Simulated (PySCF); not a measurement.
Gas-phase reaction: C₄H₁₀ (n-butane) + C₂H₂ (acetylene) + 6 CH₃OH ⇌ 6 C₂H₅OH

Computed with PySCF and rigid-rotor harmonic-oscillator thermochemistry at 1 bar. 'Table' is the NASA 1993 thermochemical table (part measured, part estimated). S°(298 K) at PBE0/def2-TZVP differs from the NASA 1993 table for C₄H₁₀ (n-butane) (-9 J/mol/K), C₂H₅OH (-11 J/mol/K); whether the harmonic model or the table's entry is off was not settled. † marks an energy on the PBE0/def2-TZVP geometry and frequencies; other levels use their own. 6-31G* has spherical d functions here. All species are closed-shell singlets. B3LYP is the form with VWN-RPA correlation. No R ln 2 is added for the mirror-image form of C₂H₅OH. The harmonic model lacks anharmonicity and excited electronic states, which grow with temperature; levels with a mode under 35 cm⁻¹ are left out. Internal rotation in C₄H₁₀ (n-butane), CH₃OH, C₂H₅OH is treated as a harmonic vibration of one conformer, which makes the entropy rough.

| level | ΔH°(298 K), kJ | minus table | ΔG°(1600 K), kJ |
|---|---|---|---|
| table | -306.5 | - | 103.7 |
| B3LYP/6-31G* | -334.1 | -27.6 | 159.2 |
| BLYP/def2-TZVP† | -260.2 | 46.3 | 229.7 |
| HF/6-31G* | -306.0 | 0.5 | 185.0 |
| PBE/def2-TZVP† | -326.1 | -19.6 | 163.8 |
| LDA/def2-TZVP† | -420.7 | -114.2 | 69.2 |
| ωB97X-V/def2-TZVP† | -337.4 | -30.9 | 152.5 |
